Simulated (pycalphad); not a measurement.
**Effect of Zn content in Al-Zn-Sn**

All values are pycalphad results on the COST 507 light-alloy database (1999) (1 atm), not direct measurements. The database dates from 1999; later assessments differ in places, in temperatures and in the compounds included. Phase fractions are per mole of atoms.

```json
[
 {"alloy": "Al-2.418Zn-10.18Sn (wt.%)", "liquidus (°C)": "641", "first solid": "fcc", "solidus (°C)": "221", "phases at 127 °C": "fcc 0.97, bct (Sn) 0.03"},
 {"alloy": "Al-4.789Zn-10.03Sn (wt.%)", "liquidus (°C)": "637", "first solid": "fcc", "solidus (°C)": "214", "phases at 127 °C": "fcc 0.97, bct (Sn) 0.03"},
 {"alloy": "Al-9.297Zn-9.76Sn (wt.%)", "liquidus (°C)": "630", "first solid": "fcc", "solidus (°C)": "202", "phases at 127 °C": "fcc 0.95, bct (Sn) 0.03, hcp (Zn) 0.02"},
 {"alloy": "Al-13.58Zn-9.5Sn (wt.%)", "liquidus (°C)": "622", "first solid": "fcc", "solidus (°C)": "197", "phases at 127 °C": "fcc 0.93, hcp (Zn) 0.04, bct (Sn) 0.03"},
 {"alloy": "Al-17.63Zn-9.255Sn (wt.%)", "liquidus (°C)": "615", "first solid": "fcc", "solidus (°C)": "197", "phases at 127 °C": "fcc 0.91, hcp (Zn) 0.06, bct (Sn) 0.03"},
 {"alloy": "Al-25.14Zn-8.8Sn (wt.%)", "liquidus (°C)": "601", "first solid": "fcc", "solidus (°C)": "197", "phases at 127 °C": "fcc 0.86, hcp (Zn) 0.11, bct (Sn) 0.03"}
]
```
